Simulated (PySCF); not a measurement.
Gas-phase reaction: TiCl₂(OH)₂ + 4 Cl ⇌ TiCl₄ + 2 HOCl

Computed with PySCF (xtb for GFN2) and rigid-rotor harmonic-oscillator thermochemistry at 1 bar. † marks an energy on the PBE0/def2-TZVP geometry and frequencies; other levels use their own. CCSD(T) freezes the core. 6-31G* has spherical d functions here. Open shells (unrestricted): Cl (multiplicity 2, electronic degeneracy 6); the rest are closed-shell singlets. GFN2 has no spin-polarisation term. Spin-orbit splitting is ignored; it lowers the true energy and changes the entropy of Cl. B3LYP is the form with VWN-RPA correlation. TiCl₂(OH)₂: computed as isolated molecules; such fragments, hydroxides, amides, oligomers or adducts are transient or little studied in the gas. CCSD(T) isn't extrapolated to the basis-set limit. The harmonic model lacks anharmonicity and excited electronic states, which grow with temperature; levels with a mode under 35 cm⁻¹ are left out. Soft modes under 120 cm⁻¹ make the harmonic entropy rough for TiCl₂(OH)₂, TiCl₄. Warning, large T1 diagnostic: TiCl₄, TiCl₂(OH)₂ (CCSD(T)/def2-SVP†). Warning, point group unlike the PBE0 one: TiCl₂(OH)₂ (GFN2-xTB).

ΔH° and ΔS° at 298 K: B3LYP/6-31G* -284 kJ, -225 J/K; BLYP/def2-TZVP† -365 kJ, -229 J/K; CCSD(T)/def2-SVP† -233 kJ, -229 J/K; GFN2-xTB -458 kJ, -212 J/K.

With the heat capacities included, give log10 K (1 bar) at 600, 800, 1400, 1800, 2500 K from B3LYP/6-31G*, BLYP/def2-TZVP†, CCSD(T)/def2-SVP†, GFN2-xTB.


```tsv
T (K)	B3LYP/6-31G*	BLYP/def2-TZVP†	CCSD(T)/def2-SVP†	GFN2-xTB
600	12.7	19.5	8.0	28.6
800	6.3	11.3	2.7	18.4
1400	-2.2	0.6	-4.3	5.1
1800	-4.7	-2.7	-6.5	1.0
2500	-7.4	-5.9	-8.7	-3.0
```
